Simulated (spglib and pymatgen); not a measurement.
Fe(SbO3)2 in P4₂/mnm

Space group P4₂/mnm (No. 136); a = 4.6812 Å, b = 4.6812 Å, c = 9.4056 Å, α = 90.00°, β = 90.00°, γ = 90.00°

```csv
atom,site,symmetry,x,y,z
Fe,2a,m.mm,0.0000,0.0000,0.0000
Sb,4e,2.mm,0.0000,0.0000,0.3324
O,4f,m.2m,0.3098,0.3098,0.0000
O,8j,..m,0.3026,0.3026,0.3285
```

Q: How many optical modes are there at Γ, of which symmetry, and which show in IR and Raman spectra?

A: Point group 4/mmm, 18 atoms in the primitive cell, 54 modes. Γ = 4A1g + 2A2g + 2B1g + 4B2g + 6Eg + A1u + 5A2u + 5B1u + B2u + 9Eu. Acoustic: A2u + Eu. IR active: 4A2u + 8Eu. Raman active: 4A1g + 2B1g + 4B2g + 6Eg. Silent: 2A2g + A1u + 5B1u + B2u. (Labels as in phonopy's character tables, standard setting.)

Coordinates from mp-505009 of the Materials Project (computed, not measured). Worked out with spglib and pymatgen to 0.01 Å.
